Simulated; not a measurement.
A user runs the unnamed code on SrWN3 (C2/m, 10 atoms in the cell) and asks whether the run is sound. The aim is a self-consistent single point with DFT, PBEsol, plane waves, default PAW files made with PBE.

Cell that was meant: a = 6.4520 Å, b = 6.4520 Å, c = 6.7262 Å, α = 102.96°, β = 102.96°, γ = 34.60°.

Part of the input:

Input for the unnamed code:
```yaml
    - { symbol: N, position: [0.997320, 0.997320, 0.893090] }
    - { symbol: N, position: [0.320510, 0.320510, 0.024440] }
    - { symbol: N, position: [0.679490, 0.679490, 0.975560] }
total_charge: 2.0
basis:
  ecutwfc: 420.0
kpoints:
```

Output (repeated stretches shortened):

```
WARN dft: RAYON_NUM_THREADS=1 ignored (pool sized by the plan → 1); use --threads N
Pseudopotentials: kind: paw
   [... lines left out ...]
PAW frozen core: N, regenerated for the run's functional, and the local potential with it
Initial density: superposition of atomic densities (neutral atoms scaled as one to the charged cell's electrons …
Initial wavefunctions: pseudopotential atomic-orbital guess
Eigensolver: davidson
Functional: x = pbesol(κ = 0.804, μ = 0.12345679012345678), c = pbesol(β = 0.046)
SCF iter   1: F=—  HF=-29796.307433 eV  |F-HF|=—  |Δ(HF+E_count)|=         —  Δρ=6.16e-2  dr2=1.41e1  ethr=1.77e-3  ⟨swp⟩=7.1  Hψ=10214  notcnv=0  defer=32
all-band conjugate gradients solve this SCF's bands
preconditioner: auto → LDOS
SCF iter   2: F=—  HF=-29795.704372 eV  |F-HF|=—  |Δ(HF+E_count)|=   6.03e-1  Δρ=6.28e-2  dr2=8.29e0  ethr=1.77e-3  ⟨swp⟩=5.0  Hψ=5804  notcnv=0  defer=143
   [... lines left out ...]
SCF iter   8: F=—  HF=-29794.095649 eV  |F-HF|=—  |Δ(HF+E_count)|=   1.11e-5  Δρ=8.37e-5  dr2=1.47e-5  ethr=3.28e-7  ⟨swp⟩=2.3  Hψ=2927  notcnv=0  defer=106
SCF iter   9: F=—  HF=-29794.095363 eV  |F-HF|=—  |Δ(HF+E_count)|=   2.86e-4  Δρ=2.13e-5  dr2=8.80e-7  ethr=1.94e-8  ⟨swp⟩=2.0  Hψ=3025  notcnv=0  defer=106
SCF iter  10: F=-29794.095363 eV  HF=-29794.095363 eV  |F-HF|=2.89e-8  |Δ(HF+E_count)|=   3.55e-8  Δρ=6.32e-6  dr2=7.77e-8  ethr=1.32e-10  ⟨swp⟩=13.0  Hψ=13204  notcnv=0
SCF 1 converged in 10 iterations: F = -29794.095363 eV  dr2 = 7.77e-8
Free energy (F): -29794.095363 eV
Internal energy: -29794.089539 eV  (E = F + TS)
E sigma→0 (E₀):  -29794.092451 eV
Entropy (-TS):   -0.005824 eV (-0.582 meV/atom)
Fermi energy:    8.628115 eV
--- Forces (eV/Å), atoms counted from 1 ---
  atom   1  Sr    -0.17926350     0.00000000    -0.43332644
  atom   2  Sr     0.17926350     0.00000000     0.43332644
  atom   3  W      2.76089669     0.00000000    -0.79209322
  atom   4  W     -2.76089669     0.00000000     0.79209322
  atom   5  N     -0.63583489     0.00000000     1.40979370
  atom   6  N      0.63583489     0.00000000    -1.40979370
  atom   7  N      1.20577302     0.00000000    -4.33354555
   [... lines left out ...]
  atom  10  N     -0.51806155     0.00000000    -0.66774063
--- Stress (GPa, compression-positive) ---
       11.846335       0.000000       0.919368
        0.000000       3.172245       0.000000
        0.919371       0.000000      -3.692872
  P = ⅓ Tr σ = 3.7752 GPa (37.752 kbar)
  The stress holds the Pulay correction. Without it, at fixed plane waves, as pw.x and ABINIT print it: P = 3.3997 GPa
```

Can these results be used? Check the input.

The run is not sound. The fault is an unintended net charge. A charged periodic cell changes the electron count and is neutralised by a uniform background, so energy, forces and pressure belong to another system. To fix it, remove the charge. The run converged in 10 iterations without an error; against the sound input the pressure goes from -4.63 to 3.78 GPa, the largest force goes from 0.502 to 4.498 eV/Å and no clean gap remains on the mesh (levels overlap or are partly filled), against 1.32 eV before.

The sound input it was made from differs as follows (other fixes are possible):
```diff
-total_charge: 2.0
```

With that input, the run converged in 9 iterations: free energy E − TS (on the zero of these files) -29775.7071 eV; top of the valence band (on the code's own zero) 9.82 eV; gap on the k-point mesh 1.32 eV; pressure -4.63 GPa; largest force (vector length) 0.502 eV/Å (DFT, PBEsol, plane waves, default PAW files made with PBE).

On the sound input: the starting cell comes from a database of computed structures (which also holds hypothetical and non-ambient phases and stackings), without a prior relaxation at this level. Its lattice was rescaled by a random factor within 2.5 % of one. Spin-orbit coupling is off. With a pressure of about -5 GPa the cell is away from its equilibrium volume at this level. The unnamed code's pressure includes its estimate of the finite-basis (Pulay) stress.
